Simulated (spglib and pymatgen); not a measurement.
```
CELL_PARAMETERS angstrom
      8.82227     0.00000     0.00000
     -4.41114     7.64031     0.00000
      0.00000     0.00000     5.95611
ATOMIC_POSITIONS crystal
  Zr 0.33333 0.66667 0.50000
  Zr 0.66667 0.33333 0.50000
  Zr 0.66667 0.33333 0.00000
  Zr 0.33333 0.66667 0.00000
  Zr 0.73376 0.00000 0.25000
  Zr 0.26624 0.00000 0.75000
  Zr 0.73376 0.73376 0.75000
  Zr 0.26624 0.26624 0.25000
  Zr 0.00000 0.73376 0.25000
  Zr 0.00000 0.26624 0.75000
  Al 0.00000 0.00000 0.50000
  Al 0.00000 0.00000 0.00000
  Pb 0.38647 0.00000 0.25000
  Pb 0.61353 0.00000 0.75000
  Pb 0.38647 0.38647 0.75000
  Pb 0.61353 0.61353 0.25000
  Pb 0.00000 0.38647 0.25000
  Pb 0.00000 0.61353 0.75000
```

Question: Compute the reciprocal basis b1, b2, b3 (a_i·b_j = 2π δ_ij).

Answer: rows in 1/Å:
```
0.7122  0.4112  0.0000
0.0000  0.8224  0.0000
0.0000  0.0000  1.0549
```

Zone volume 0.6179 Å⁻³.

Question: Reduce the Γ-centred 6×6×8 Monkhorst–Pack mesh by symmetry and time reversal: how many points are left?

Answer: 35 of 288.

The structure is the DFT-relaxed one (GGA, GGA+U or r2SCAN) of Materials Project entry mp-1106219. By spglib and pymatgen, symprec 0.01 Å.
